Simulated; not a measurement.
# CsLi2Cl3 (Immm): the host for defect calculations, part 3 of 3

Aim: the runs on the perfect crystal CsLi2Cl3 (Immm) that a defect calculation needs first.

Plane-wave PAW DFPT, PBEsol; dielectric tensors, Born charges and zone-centre modes of the host (the session's first sound run).

So far. Step 2 (Dielectric tensors of the host): The principal values of the electronic dielectric tensor are 2.78, 2.85 and 2.89. The principal values of the static dielectric tensor are 6.77, 7.27 and 18.28.

### 6. Defect free supercell relaxed from displaced atoms

This step: plane-wave PAW DFT, PBEsol; relaxation of the defect-free supercell from random displacements, a test of the host's stability.

pristine.rattled/input.yaml reads:

```yaml
crystal:
  lattice:
    - [13.5032318576, 0.0, 0.0]
    - [4.5010772859, 10.2463426693, 0.0]
    - [0.0, 0.0, 12.2489259502]
  atoms:
    - { symbol: Cs, position: [0.0, 0.0, 0.5] }
    - { symbol: Cs, position: [0.0833333333, 0.25, 0.0] }
    - { symbol: Cs, position: [0.1666666667, 0.5, 0.5] }
    - { symbol: Cs, position: [0.25, 0.75, 0.0] }
    - { symbol: Li, position: [0.0, 0.0, 0.8071651388] }
    - { symbol: Li, position: [0.0833333333, 0.25, 0.3071651388] }
    - { symbol: Li, position: [0.1666666667, 0.5, 0.8071651388] }
    - { symbol: Li, position: [0.25, 0.75, 0.3071651388] }
    - { symbol: Li, position: [0.0, 0.0, 0.1928348612] }
    - { symbol: Li, position: [0.0833333333, 0.25, 0.6928348612] }
    - { symbol: Li, position: [0.1666666667, 0.5, 0.1928348612] }
    - { symbol: Li, position: [0.25, 0.75, 0.6928348612] }
    - { symbol: Cl, position: [0.0, 0.5, 0.2720695979] }
    - { symbol: Cl, position: [0.0833333333, 0.75, 0.7720695979] }
    - { symbol: Cl, position: [0.1666666667, 0.0, 0.2720695979] }
    - { symbol: Cl, position: [0.25, 0.25, 0.7720695979] }
    - { symbol: Cl, position: [0.0, 0.5, 0.7279304021] }
    - { symbol: Cl, position: [0.0833333333, 0.75, 0.2279304021] }
    - { symbol: Cl, position: [0.1666666667, 0.0, 0.7279304021] }
    - { symbol: Cl, position: [0.25, 0.25, 0.2279304021] }
    - { symbol: Cl, position: [0.0, 0.0, 0.0] }
    - { symbol: Cl, position: [0.0833333333, 0.25, 0.5] }
    - { symbol: Cl, position: [0.1666666667, 0.5, 0.0] }
    - { symbol: Cl, position: [0.25, 0.75, 0.5] }
    - { symbol: Cs, position: [0.3333333333, 0.0, 0.5] }
    - { symbol: Cs, position: [0.4166666667, 0.25, 0.0] }
    - { symbol: Cs, position: [0.5, 0.5, 0.5] }
    - { symbol: Cs, position: [0.5833333333, 0.75, 0.0] }
    - { symbol: Li, position: [0.3333333333, 0.0, 0.8071651388] }
    - { symbol: Li, position: [0.4166666667, 0.25, 0.3071651388] }
    - { symbol: Li, position: [0.5, 0.5, 0.8071651388] }
    - { symbol: Li, position: [0.5833333333, 0.75, 0.3071651388] }
    - { symbol: Li, position: [0.3333333333, 0.0, 0.1928348612] }
    - { symbol: Li, position: [0.4166666667, 0.25, 0.6928348612] }
    - { symbol: Li, position: [0.5, 0.5, 0.1928348612] }
    - { symbol: Li, position: [0.5833333333, 0.75, 0.6928348612] }
    - { symbol: Cl, position: [0.3333333333, 0.5, 0.2720695979] }
    - { symbol: Cl, position: [0.4166666667, 0.75, 0.7720695979] }
    - { symbol: Cl, position: [0.5, 0.0, 0.2720695979] }
    - { symbol: Cl, position: [0.5833333333, 0.25, 0.7720695979] }
    - { symbol: Cl, position: [0.3333333333, 0.5, 0.7279304021] }
    - { symbol: Cl, position: [0.4166666667, 0.75, 0.2279304021] }
    - { symbol: Cl, position: [0.5, 0.0, 0.7279304021] }
    - { symbol: Cl, position: [0.5833333333, 0.25, 0.2279304021] }
    - { symbol: Cl, position: [0.3333333333, 0.0, 0.0] }
    - { symbol: Cl, position: [0.4166666667, 0.25, 0.5] }
    - { symbol: Cl, position: [0.5, 0.5, 0.0] }
    - { symbol: Cl, position: [0.5833333333, 0.75, 0.5] }
    - { symbol: Cs, position: [0.6666666667, 0.0, 0.5] }
    - { symbol: Cs, position: [0.75, 0.25, 0.0] }
    - { symbol: Cs, position: [0.8333333333, 0.5, 0.5] }
    - { symbol: Cs, position: [0.9166666667, 0.75, 0.0] }
    - { symbol: Li, position: [0.6666666667, 0.0, 0.8071651388] }
    - { symbol: Li, position: [0.75, 0.25, 0.3071651388] }
    - { symbol: Li, position: [0.8333333333, 0.5, 0.8071651388] }
    - { symbol: Li, position: [0.9166666667, 0.75, 0.3071651388] }
    - { symbol: Li, position: [0.6666666667, 0.0, 0.1928348612] }
    - { symbol: Li, position: [0.75, 0.25, 0.6928348612] }
    - { symbol: Li, position: [0.8333333333, 0.5, 0.1928348612] }
    - { symbol: Li, position: [0.9166666667, 0.75, 0.6928348612] }
    - { symbol: Cl, position: [0.6666666667, 0.5, 0.2720695979] }
    - { symbol: Cl, position: [0.75, 0.75, 0.7720695979] }
    - { symbol: Cl, position: [0.8333333333, 0.0, 0.2720695979] }
    - { symbol: Cl, position: [0.9166666667, 0.25, 0.7720695979] }
    - { symbol: Cl, position: [0.6666666667, 0.5, 0.7279304021] }
    - { symbol: Cl, position: [0.75, 0.75, 0.2279304021] }
    - { symbol: Cl, position: [0.8333333333, 0.0, 0.7279304021] }
    - { symbol: Cl, position: [0.9166666667, 0.25, 0.2279304021] }
    - { symbol: Cl, position: [0.6666666667, 0.0, 0.0] }
    - { symbol: Cl, position: [0.75, 0.25, 0.5] }
    - { symbol: Cl, position: [0.8333333333, 0.5, 0.0] }
    - { symbol: Cl, position: [0.9166666667, 0.75, 0.5] }
basis:
  ecutwfc: 420
  xc_grid: 2
hamiltonian:
  xc: pbesol
kpoints:
  mp_grid: { grid: [1, 1, 1], shift: [0.25, 0.25, 0.25] }
scf:
  occupations: { method: fermi_dirac, width: 0.01 }
  max_iter: 80
output:
  forces: true
relax:
  f_tol: 0.01
  max_steps: 120
  random_displacement: { amplitude: 0.08, seed: 1582 }
checkpoint:
  write: "../pristine.rattled.run"
  compress: false
  write_wavefunctions: false
  write_every: 100000
```

On the command line:

```sh
$ dft run input.yaml --threads 4 --pin off --max-ram 7536MiB --backend cpu --events-out ev --progress --plain --runs-dir out
```

Numbers of over 12 decimals in the logs are rounded to 6 here.

The log of the run:

```text
[...]
Crystal: 72 atoms, lattice volume = 1694.746 Å³
Basis set: ecut = 420 eV, 33169 PW (Γ), exchange–correlation on 192×150×180 points (8 copies of the dense FFT grid, shifted against one another)
Bands: 288, of which v1, the nominal top of the filled ones, is band 216 counted from 1 (215 counted from 0)
Symmetry: 1 space group operations
k-points: 1
[...]
SCF iter   1: F=—  HF=-110225.496140 eV  |F-HF|=—  |Δ(HF+E_count)|=         —  Δρ=3.34e-3  dr2=2.67e-1  ethr=1.77e-3  ⟨swp⟩=8.0  Hψ=1395  notcnv=0  defer=40
[...]
SCF iter   6: F=-110225.384640 eV  HF=-110225.384640 eV  |F-HF|=2.20e-7  |Δ(HF+E_count)|=   6.14e-6  Δρ=3.92e-6  dr2=3.26e-7  ethr=5.79e-10  ⟨swp⟩=4.0  Hψ=854  notcnv=0
SCF 1 converged in 6 iterations: F = -110225.384640 eV  dr2 = 3.26e-7
[...]
relax step   1: F+E_penalty+E_count = -110225.38464011 eV  Δ(F+E_penalty+E_count) = +0.000e0 eV  max|allowed force component| = 4.283e-1 eV/Å  Δτ_max = 0.0000 Å  (6 SCF iters, dr2 threshold 2.50e-6 eV, accepted)
[... the SCF cycles and remarks between the steps are left out from here to the last step ...]
relax step   2: F+E_penalty+E_count = -110225.78451592 eV  Δ(F+E_penalty+E_count) = -3.999e-1 eV  max|allowed force component| = 2.193e-1 eV/Å  Δτ_max = 0.1370 Å  (5 SCF iters, dr2 threshold 1.15e-5 eV, accepted)
relax step   3: F+E_penalty+E_count = -110225.91669653 eV  Δ(F+E_penalty+E_count) = -1.322e-1 eV  max|allowed force component| = 1.196e-2 eV/Å  Δτ_max = 0.1002 Å  (5 SCF iters, dr2 threshold 3.01e-6 eV, accepted)
SCF iter   1: F=—  HF=-110225.919601 eV  |F-HF|=—  |Δ(HF+E_count)|=         —  Δρ=4.11e-4  dr2=4.16e-3  ethr=9.06e-6  ⟨swp⟩=3.0  Hψ=456  notcnv=0  defer=68
[...]
SCF iter   5: F=-110225.918104 eV  HF=-110225.918104 eV  |F-HF|=1.66e-8  |Δ(HF+E_count)|=   8.00e-7  Δρ=1.67e-6  dr2=5.56e-8  ethr=2.31e-11  ⟨swp⟩=4.0  Hψ=916  notcnv=0
SCF 4 converged in 5 iterations: F = -110225.918104 eV  dr2 = 5.56e-8
relax step   4: F+E_penalty+E_count = -110225.91810414 eV  Δ(F+E_penalty+E_count) = -1.408e-3 eV  max|allowed force component| = 1.459e-3 eV/Å  Δτ_max = 0.0158 Å  (5 SCF iters, accepted)
SCF converged after 5 iterations
Free energy (F): -110225.918104 eV
[...]
Internal energy: -110225.918104 eV  (E = F + TS)
E sigma→0 (E₀):  -110225.918104 eV
Fermi energy:    4.928622 eV
[...]
--- Forces (eV/Å), atoms counted from 1 ---
  atom   1  Cs    -0.00052773    -0.00034660    -0.00041769
  atom   2  Cs    -0.00025480     0.00003983    -0.00025319
  atom   3  Cs     0.00004438    -0.00017787     0.00026865
  atom   4  Cs     0.00000475    -0.00035708     0.00008790
  atom   5  Li    -0.00022221     0.00024932     0.00041579
  atom   6  Li    -0.00009712     0.00024597    -0.00055352
  atom   7  Li     0.00037779    -0.00024753    -0.00095554
  atom   8  Li    -0.00032311    -0.00081409    -0.00023844
  atom   9  Li    -0.00047343     0.00081904     0.00012513
  atom  10  Li    -0.00008469     0.00029094    -0.00019064
  atom  11  Li     0.00095432     0.00056525    -0.00039289
  atom  12  Li     0.00008682     0.00103415    -0.00009114
  atom  13  Cl    -0.00009945    -0.00086619    -0.00030735
  atom  14  Cl     0.00075113    -0.00005924    -0.00053660
  atom  15  Cl     0.00059098     0.00102275    -0.00053530
  atom  16  Cl    -0.00028274     0.00001548     0.00086010
  atom  17  Cl     0.00010935     0.00082409     0.00031989
  atom  18  Cl    -0.00020227     0.00046594     0.00060968
  atom  19  Cl     0.00086767     0.00066545     0.00047853
  atom  20  Cl     0.00041185     0.00068993    -0.00022600
  atom  21  Cl    -0.00040337     0.00048452     0.00008759
  atom  22  Cl    -0.00005759    -0.00026645     0.00036989
  atom  23  Cl     0.00037417     0.00028656     0.00052953
  atom  24  Cl     0.00002667    -0.00056610    -0.00042354
  atom  25  Cs    -0.00059041    -0.00008494     0.00027584
  atom  26  Cs     0.00044819    -0.00094217    -0.00090810
  atom  27  Cs     0.00059022    -0.00046669     0.00069565
  atom  28  Cs    -0.00026129     0.00051959    -0.00093178
  atom  29  Li     0.00010890    -0.00076063    -0.00126190
  atom  30  Li     0.00008308    -0.00032035    -0.00014385
  atom  31  Li     0.00031794    -0.00145928    -0.00011795
  atom  32  Li    -0.00076311     0.00071723     0.00064048
  atom  33  Li    -0.00004536     0.00006541    -0.00028806
  atom  34  Li     0.00049097     0.00037074     0.00006213
  atom  35  Li     0.00000405     0.00068982     0.00014201
  atom  36  Li    -0.00061924    -0.00040993     0.00061518
  atom  37  Cl     0.00043706     0.00046315     0.00013301
  atom  38  Cl     0.00004349     0.00011843    -0.00000421
  atom  39  Cl    -0.00065206    -0.00066468     0.00018283
  atom  40  Cl     0.00003333    -0.00016041     0.00056465
[...]
atom  61  Cl    -0.00031969    -0.00026053    -0.00031866
  atom  62  Cl    -0.00002883    -0.00066217    -0.00011957
  atom  63  Cl     0.00081628    -0.00069278     0.00004272
  atom  64  Cl     0.00126946     0.00018061     0.00015696
  atom  65  Cl     0.00003454     0.00009760    -0.00042928
  atom  66  Cl    -0.00037070    -0.00033404     0.00102656
  atom  67  Cl     0.00041412     0.00004219    -0.00085401
  atom  68  Cl    -0.00015721     0.00089309    -0.00061809
  atom  69  Cl     0.00056156    -0.00010665     0.00100092
  atom  70  Cl     0.00066018    -0.00013928     0.00020661
  atom  71  Cl    -0.00000577     0.00003077     0.00025489
  atom  72  Cl     0.00029386     0.00053425     0.00027335
  max |Σ_I F_I| component: 3.27e-5 eV/Å
--- Relaxed structure (4 steps of the walk, 4 accepted, 0 SCFs on fresh bases) ---
  F+E_penalty+E_count = -110225.91810414 eV   max|allowed force component| = 1.459e-3 eV/Å
  atoms:
    - { symbol: Cs, position: [4.503627289616078e-6, -0.000470, 0.499871] }
    - { symbol: Cs, position: [0.083470, 0.249302, -0.000204] }
    - { symbol: Cs, position: [0.166670, 0.499505, 0.499812] }
    - { symbol: Cs, position: [0.250079, 0.749413, -0.000162] }
    - { symbol: Li, position: [4.517899561156001e-5, -0.000582, 0.807048] }
    - { symbol: Li, position: [0.083442, 0.249368, 0.307121] }
    - { symbol: Li, position: [0.166590, 0.499522, 0.807133] }
    - { symbol: Li, position: [0.250029, 0.749572, 0.307094] }
    - { symbol: Li, position: [0.000125, -0.000727, 0.192546] }
    - { symbol: Li, position: [0.083420, 0.249330, 0.692556] }
    - { symbol: Li, position: [0.166623, 0.499382, 0.192578] }
    - { symbol: Li, position: [0.250033, 0.749305, 0.692593] }
    - { symbol: Cl, position: [3.8299836114308317e-5, 0.499457, 0.272570] }
    - { symbol: Cl, position: [0.083276, 0.749456, 0.772479] }
    - { symbol: Cl, position: [0.166801, -0.000740, 0.272479] }
    - { symbol: Cl, position: [0.250066, 0.249380, 0.772456] }
    - { symbol: Cl, position: [6.64783182473816e-5, 0.499375, 0.727106] }
    - { symbol: Cl, position: [0.083374, 0.749423, 0.227134] }
    - { symbol: Cl, position: [0.166717, -0.000621, 0.727210] }
    - { symbol: Cl, position: [0.250040, 0.249360, 0.227212] }
    - { symbol: Cl, position: [0.000110, -0.000597, -0.000204] }
    - { symbol: Cl, position: [0.083483, 0.249367, 0.499819] }
    - { symbol: Cl, position: [0.166571, 0.499467, -0.000166] }
    - { symbol: Cl, position: [0.249987, 0.749491, 0.499848] }
    - { symbol: Cs, position: [0.333497, -0.000620, 0.499793] }
    - { symbol: Cs, position: [0.416615, 0.249651, -0.000101] }
    - { symbol: Cs, position: [0.499978, 0.499601, 0.499717] }
    - { symbol: Cs, position: [0.583500, 0.749370, -0.000174] }
    - { symbol: Li, position: [0.333370, -0.000468, 0.807126] }
    - { symbol: Li, position: [0.416727, 0.249544, 0.307073] }
    - { symbol: Li, position: [0.499937, 0.499748, 0.807039] }
    - { symbol: Li, position: [0.583602, 0.749369, 0.307014] }
    - { symbol: Li, position: [0.333497, -0.000659, 0.192594] }
    - { symbol: Li, position: [0.416665, 0.249434, 0.692548] }
    - { symbol: Li, position: [0.500158, 0.499323, 0.192522] }
    - { symbol: Li, position: [0.583430, 0.749529, 0.692497] }
    - { symbol: Cl, position: [0.333357, 0.499415, 0.272338] }
    - { symbol: Cl, position: [0.416739, 0.749420, 0.772381] }
    - { symbol: Cl, position: [0.500139, -0.000469, 0.272440] }
    - { symbol: Cl, position: [0.583305, 0.249525, 0.772344] }
    - { symbol: Cl, position: [0.333280, 0.499506, 0.727314] }
    - { symbol: Cl, position: [0.416841, 0.749385, 0.227309] }
    - { symbol: Cl, position: [0.500048, -0.000592, 0.727112] }
    - { symbol: Cl, position: [0.583427, 0.249610, 0.227115] }
    - { symbol: Cl, position: [0.333555, -0.000653, -0.000159] }
    - { symbol: Cl, position: [0.416652, 0.249573, 0.499824] }
    - { symbol: Cl, position: [0.500105, 0.499500, -0.000233] }
    - { symbol: Cl, position: [0.583561, 0.749434, 0.499760] }
    - { symbol: Cs, position: [0.666712, -0.000433, 0.499834] }
    - { symbol: Cs, position: [0.750084, 0.249439, -0.000317] }
    - { symbol: Cs, position: [0.833462, 0.499347, 0.499905] }
    - { symbol: Cs, position: [0.916622, 0.749589, -0.000252] }
    - { symbol: Li, position: [0.666590, -0.000228, 0.807038] }
    - { symbol: Li, position: [0.750121, 0.249584, 0.306976] }
    - { symbol: Li, position: [0.833413, 0.499508, 0.807033] }
    - { symbol: Li, position: [0.916720, 0.749500, 0.307070] }
    - { symbol: Li, position: [0.666770, -0.000588, 0.192462] }
    - { symbol: Li, position: [0.749943, 0.249664, 0.692472] }
    - { symbol: Li, position: [0.833526, 0.499371, 0.192473] }
    - { symbol: Li, position: [0.916614, 0.749517, 0.692539] }
    - { symbol: Cl, position: [0.666873, 0.499469, 0.272398] }
    - { symbol: Cl, position: [0.750058, 0.749460, 0.772468] }
    - { symbol: Cl, position: [0.833359, -0.000494, 0.272425] }
    - { symbol: Cl, position: [0.916691, 0.249409, 0.772348] }
    - { symbol: Cl, position: [0.666721, 0.499475, 0.727184] }
    - { symbol: Cl, position: [0.750124, 0.749513, 0.226953] }
    - { symbol: Cl, position: [0.833312, -0.000481, 0.727220] }
    - { symbol: Cl, position: [0.916856, 0.249342, 0.227158] }
    - { symbol: Cl, position: [0.666579, -0.000403, -0.000269] }
    - { symbol: Cl, position: [0.749965, 0.249548, 0.499741] }
    - { symbol: Cl, position: [0.833518, 0.499360, -0.000244] }
    - { symbol: Cl, position: [0.916658, 0.749488, 0.499802] }
```

Wall time 79 s (4 threads of Arm Neoverse V1, shared host); peak memory 2.7 GiB; 5 min of CPU time.

Step by step:

```
step  energy less that of the first step (eV)  largest force component (eV/Å)
   1                                   0.0000                          0.4283
   2                                  -0.3999                          0.2193
   3                                  -0.5321                          0.0120
   4                                  -0.5335                          0.0015
```

The relaxation ends 7.4 meV an atom lower than the displaced start, with a largest force component of 0.0015 eV/Å.

### 7. Summary of results

- electronic dielectric constant: principal values (2.78, 2.85, 2.89)
- static dielectric constant: principal values (6.77, 7.27, 18.28)
- gap on the k-mesh of the response run (PBEsol): 5.35 eV
- supercell relaxed in its symmetry less the displaced and relaxed one: 0.001 eV
- energy an atom at one point at (¼, ¼, ¼) less that on the dense mesh: 0.002 eV

In words: Step 6: The energy fell by 0.533 eV from the randomly displaced start; against the sites as typed, Cl66 ends farthest off, by 0.01 Å, once the mean shift is taken out. The displaced cell ends within 0.01 eV of the symmetric one relaxed in its symmetry, so no lower structure shows in this supercell. The k-mesh can miss the band edges, so this gap is an upper bound at this level. All at zero temperature.

[Logs are printed without paths, hosts, clocks, repeated set-up lines and the standing remarks that a program may print on its own settings, such as how far it seeks lower states.]

[Hosts, paths, dates, database ids (printed as entryN), source tags and the programs' standing remarks are cut or masked in the printed files.]

[Runs of the host that timed out are not shown.]

[For some hosts the program warned that the k-mesh of the response run may be too coarse for force constants and the static dielectric constant; such warnings are not always shown.]
